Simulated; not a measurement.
Input:

Input for the program:
```yaml
crystal:
  periodic: [false, false, false]
  atoms:
    - {symbol: B, position_ang: [-0.00000000, -0.00000000, -0.81583074]}
    - {symbol: N, position_ang: [0.00000000, 0.00000000, 0.38359459]}
    - {symbol: H, position_ang: [0.00000000, 0.00000000, 1.39399155]}
basis:
  gaussian:
    orbitals: aug-cc-pVDZ
total_charge: 1
magnetization: {spin_polarized: false}
correlation: {method: ccsd_t, electrons: outside_noble_gas}
output: {forces: true}
```

Task: Which total energy does the run end on?

Result: -79.47830 Eh (CCSD(T)/aug-cc-pVDZ). The basis has 55 functions.
